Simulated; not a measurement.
**Refining one setting for Ti3N2O3 (Cmcm, 16 atoms in the cell)**

```
CELL_PARAMETERS angstrom
      1.87291    -4.77441     0.00000
      1.87291     4.77441     0.00000
      0.00000     0.00000     9.63365
ATOMIC_POSITIONS crystal
  Ti 0.80078 0.19922 0.75000
  Ti 0.19922 0.80078 0.25000
  Ti 0.85656 0.14344 0.44673
  Ti 0.14344 0.85656 0.55327
  Ti 0.14344 0.85656 0.94673
  Ti 0.85656 0.14344 0.05327
  N  0.69234 0.30766 0.92293
  N  0.30766 0.69234 0.07707
  N  0.30766 0.69234 0.42293
  N  0.69234 0.30766 0.57707
  O  0.75138 0.24862 0.25000
  O  0.24862 0.75138 0.75000
  O  0.95499 0.04501 0.61819
  O  0.04501 0.95499 0.38181
  O  0.04501 0.95499 0.11819
  O  0.95499 0.04501 0.88181
```

Level of theory: PBE0, default PAW files made with PBE (plane waves).

The starting cell comes from a database of computed structures (which also holds hypothetical and non-ambient phases and stackings), without a prior relaxation at this level. Its lattice was rescaled by a random factor within 2.5 % of one. In the base run, with a pressure of about 12 GPa the cell is away from its equilibrium volume at this level. The program's pressure includes its estimate of the finite-basis (Pulay) stress. Another mesh or the band path of this cell gives a smaller gap, so this value is not converged in the mesh.

Held fixed: basis.ecutwfc = 420 eV; hamiltonian.xc = pbe0; hamiltonian.pseudopotentials = {kind: paw} (the program's default PAW files); scf.occupations.method = fixed.

ΔF is the free energy per atom less that of the last row (4 4 2).

| kpoints.mp_grid.grid | ΔF (meV/atom) | pressure (GPa) | largest force (eV/Å) | gap on the mesh (eV) | k-points | iterations |
|---|---|---|---|---|---|---|
| 1 1 1 | 374.2 | 15.59 | 5.906 | 3.922 | 1 | 23 |
| 2 2 1 | -43.3 | 10.86 | 0.375 | 3.707 | 3 | 24 |
| 3 3 1 | 0.58 | 12.02 | 0.335 | 3.643 | 4 | 24 |
| 3 3 2 | -3.6 | 11.95 | 0.349 | 3.630 | 8 | 23 |
| 4 4 2 | 0.00 | 12.00 | 0.251 | 3.543 | 14 | 24 |

Energy within 10 meV/atom of the last row: from kpoints.mp_grid.grid = 3 3 1 on; the one before it is off by 43 meV/atom.

Gap on the mesh within 0.02 eV of the last row: only the last setting itself: the one before it still differs by 0.087 eV, so the series does not show convergence to this tolerance.

Gaps are taken between levels on the mesh.

Keys are those of the program.
